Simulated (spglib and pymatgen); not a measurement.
This cell was written in a non-standard basis with a shifted origin.

```cif
data_As12V16
_chemical_formula_sum 'As12 V16'
_space_group_name_H-M_alt 'P 1'
_space_group_IT_number 1
_cell_length_a 22.63355
_cell_length_b 7.05459
_cell_length_c 7.05459
_cell_angle_alpha 152.160
_cell_angle_beta 54.035
_cell_angle_gamma 125.965
loop_
_space_group_symop_operation_xyz
  'x, y, z'
loop_
_atom_site_label
_atom_site_type_symbol
_atom_site_fract_x
_atom_site_fract_y
_atom_site_fract_z
_atom_site_occupancy
As1 As 0.97170 0.87941 0.00965 1
As2 As 0.92980 0.09561 0.79345 1
As3 As 0.47170 0.57561 0.31345 1
As4 As 0.60410 0.02851 0.86055 1
As5 As 0.73650 0.84041 0.04865 1
As6 As 0.77840 0.62421 0.26485 1
As7 As 0.23650 0.14421 0.74485 1
As8 As 0.42980 0.27561 0.61345 1
As9 As 0.10410 0.41291 0.47615 1
As10 As 0.27840 0.44421 0.44485 1
As11 As 0.60410 0.30691 0.58215 1
As12 As 0.10410 0.69131 0.19775 1
V1 V 0.01730 0.75661 0.13245 1
V2 V 0.38210 0.05141 0.83765 1
V3 V 0.35410 0.35991 0.52915 1
V4 V 0.69090 0.96321 0.92585 1
V5 V 0.19090 0.93021 0.95885 1
V6 V 0.23750 0.77811 0.11095 1
V7 V 0.88210 0.22441 0.66465 1
V8 V 0.82610 0.49541 0.39365 1
V9 V 0.97070 0.51131 0.37775 1
V10 V 0.85410 0.85991 0.02915 1
V11 V 0.73750 0.20851 0.68055 1
V12 V 0.47070 0.94171 0.94735 1
V13 V 0.60410 0.66831 0.22075 1
V14 V 0.32610 0.66841 0.22065 1
V15 V 0.10410 0.05151 0.83755 1
V16 V 0.51730 0.78961 0.09945 1
```

Q: Reduce this cell to its standard setting and name the space group.

A: Orthorhombic, point group mmm, Pearson symbol oS56; the primitive cell holds 28 atoms. Sites, in one of the equivalent choices of origin:

Space group Cmcm (No. 63); a = 3.394 Å, b = 13.695 Å, c = 18.020 Å, α = 90.00°, β = 90.00°, γ = 90.00°

| atom | site | symmetry | x | y | z |
|---|---|---|---|---|---|
| V | 4a | 2/m.. | 0.0000 | 0.0000 | 0.0000 |
| V | 4c | m2m | 0.0000 | 0.0584 | 0.7500 |
| V | 8f | m.. | 0.0000 | 0.7335 | 0.1632 |
| V | 8f | m.. | 0.0000 | 0.5348 | 0.1166 |
| V | 8f | m.. | 0.0000 | 0.3365 | 0.0280 |
| As | 4c | m2m | 0.0000 | 0.5814 | 0.2500 |
| As | 4c | m2m | 0.0000 | 0.3030 | 0.2500 |
| As | 8f | m.. | 0.0000 | 0.0981 | 0.6176 |
| As | 8f | m.. | 0.0000 | 0.1600 | 0.0757 |

Structure: Materials Project mp-540782, relaxed with DFT. (spglib and pymatgen; tolerance 0.01 Å.)
